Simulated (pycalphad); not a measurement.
All values are pycalphad results on the COST 507 light-alloy database (1999) (1 atm), not direct measurements. The database dates from 1999; later assessments differ in places, in temperatures and in the compounds included. Phase fractions are per mole of atoms.

**Question.** Compare equilibrium and Scheil-Gulliver solidification of Zn-53Al (at.%).

**Answer.** Both start at the liquidus, 795 K. In full equilibrium the last liquid goes at 706 K (range 89 K), and at 700 K the alloy holds FCC_A1. With no diffusion in the solid (Scheil-Gulliver, steps of 2 K) the liquid lasts to an invariant point at 654 K (range 141 K), where the last 0.26 of it freezes; the solid then holds FCC_A1 0.81, HCP_ZN 0.19.

| last step ahead of the change, T (K) | liquid left there | liquid composition there (at.%) | solids forming below it |
|---|---|---|---|
| 795 | 1.00 | 53.0 Al | FCC_A1 |
| 654 | 0.26 | 11.6 Al | FCC_A1 + HCP_ZN |
Solids once formed stay as they are in this model, so peritectic reactions do not proceed; the changes are located to one step.

FCC_A1 is fcc; HCP_ZN is hcp (Zn).
